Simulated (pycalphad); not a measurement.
Computed with pycalphad from the COST 507 light-alloy database (1999), at 1 atm. The data set is of 1999 and partly superseded.

### Question
How does the equilibrium phase assembly of Al-86.2Sn (at.%) change on cooling from 1600 K to 350 K?

### Answer
```tsv
T (K)	phases above	phases below
692.6	liquid	fcc + liquid
502.4	fcc + liquid	bct (Sn) + fcc
```
Changes were sought between steps of 50 K, so a narrower field can be missed.
